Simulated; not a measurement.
Input and output of a self-consistent single point for BaF2 (Fm-3m, 3 atoms in the cell) (unnamed code).

Computed with LDA (PW92), default PAW files made with PBE (plane waves; the unnamed code).

```
CELL_PARAMETERS angstrom
      0.00000     3.15645     3.15645
      3.15645     0.00000     3.15645
      3.15645     3.15645     0.00000
ATOMIC_POSITIONS crystal
  Ba 0.00000 0.00000 0.00000
  F  0.25000 0.25000 0.25000
  F  0.75000 0.75000 0.75000
```

Reference input (self-consistent single point, DFT, PBE, plane waves, default PAW files): kpoints.mp_grid.grid = 5 5 5; hamiltonian.xc = pbe; hamiltonian.pseudopotentials = {kind: paw} (the program's default PAW files); scf.occupations.method = fixed. This run's input differs from it in these lines:

Input for the unnamed code:
```diff
@@ -13,3 +13,3 @@
 hamiltonian:
-  xc: pbe
+  xc: lda
   pseudopotentials: { kind: paw }
```

Output (repeated stretches shortened):

```
SCF iter   1: F=—  HF=-7373.194908 eV  |F-HF|=—  |Δ(HF+E_count)|=         —  Δρ=1.55e-2  dr2=1.14e-1  ethr=1.77e-3  ⟨swp⟩=5.0  Hψ=834  notcnv=0  defer=16
all-band conjugate gradients solve this SCF's bands
preconditioner: auto → none
SCF iter   2: F=—  HF=-7373.176224 eV  |F-HF|=—  |Δ(HF+E_count)|=   1.87e-2  Δρ=1.10e-2  dr2=4.30e-2  ethr=4.74e-4  ⟨swp⟩=2.8  Hψ=381  notcnv=0  defer=16
SCF iter   3: F=—  HF=-7373.163864 eV  |F-HF|=—  |Δ(HF+E_count)|=   1.24e-2  Δρ=1.40e-3  dr2=5.77e-4  ethr=1.79e-4  ⟨swp⟩=2.4  Hψ=258  notcnv=0  defer=17
SCF iter   4: F=—  HF=-7373.163673 eV  |F-HF|=—  |Δ(HF+E_count)|=   1.91e-4  Δρ=2.98e-4  dr2=2.58e-5  ethr=2.41e-6  ⟨swp⟩=2.2  Hψ=369  notcnv=0  defer=17
SCF iter   5: F=—  HF=-7373.163666 eV  |F-HF|=—  |Δ(HF+E_count)|=   6.68e-6  Δρ=2.69e-5  dr2=1.55e-7  ethr=1.08e-7  ⟨swp⟩=2.2  Hψ=227  notcnv=0  defer=11
SCF iter   6: F=-7373.163666 eV  HF=-7373.163666 eV  |F-HF|=9.44e-10  |Δ(HF+E_count)|=   3.89e-8  Δρ=5.71e-6  dr2=6.73e-9  ethr=4.17e-10  ⟨swp⟩=8.8  Hψ=1110  notcnv=0
SCF 1 converged in 6 iterations: F = -7373.163666 eV  dr2 = 6.73e-9
Free energy (F): -7373.163666 eV
Internal energy: -7373.163666 eV  (E = F + TS)
E sigma→0 (E₀):  -7373.163666 eV
Fermi energy:    2.221262 eV
--- Forces (eV/Å), atoms counted from 1 ---
  atom   1  Ba    -0.00000000     0.00000000    -0.00000000
   [... zero for the other atoms too ...]
--- Stress (GPa, compression-positive) ---
       -6.856222       0.000000       0.000000
        0.000000      -6.856222      -0.000000
        0.000000      -0.000000      -6.856222
  P = ⅓ Tr σ = -6.8562 GPa (-68.562 kbar)
  The stress holds the Pulay correction. Without it, at fixed plane waves, as pw.x and ABINIT print it: P = -7.3931 GPa
```

The run converged in 6 iterations. Against the reference run the pressure goes from -1.59 to -6.86 GPa and the gap on the mesh goes from 6.589 to 6.229 eV.

The starting cell comes from a database of computed structures (which also holds hypothetical and non-ambient phases and stackings), without a prior relaxation at this level. Its lattice was rescaled by a random factor within 2.5 % of one. With a pressure of about -7 GPa the cell is away from its equilibrium volume at this level. The unnamed code's pressure includes its estimate of the finite-basis (Pulay) stress. Without the estimate this run gives -7.39 GPa.
